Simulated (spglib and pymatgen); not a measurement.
## SrCoO₃: a form to analyse

This cell was written in a non-standard basis with a shifted origin.

```xyz
5
Lattice="0.3070 -3.7580 0.9363 2.0210 -4.8877 -4.1602 3.4580 -0.1570 -1.7639" Properties=species:S:1:pos:R:3 pbc="T T T"
Co     4.4479    -5.5861    -2.8692
O      3.5759    -6.0725    -4.5355
O      2.7189    -5.5076    -1.9872
O      4.2944    -3.7071    -3.3373
Sr     5.4584    -8.0300    -4.9493
```

Problem. Determine the space group and list the independent atoms.

Solution. Cubic, point group m-3m, Pearson symbol cP5, cubic perovskite structure; the primitive cell holds 5 atoms. Sites, in one of the equivalent choices of origin:

Space group Pm-3m (No. 221); a = 3.8851 Å, b = 3.8851 Å, c = 3.8851 Å, α = 90.00°, β = 90.00°, γ = 90.00°

```csv
atom,site,symmetry,x,y,z
Sr,1b,m-3m,0.5000,0.5000,0.5000
Co,1a,m-3m,0.0000,0.0000,0.0000
O,3d,4/mm.m,0.0000,0.0000,0.5000
```

Coordinates from mp-505766 of the Materials Project (computed, not measured). Worked out with spglib and pymatgen to 0.01 Å.
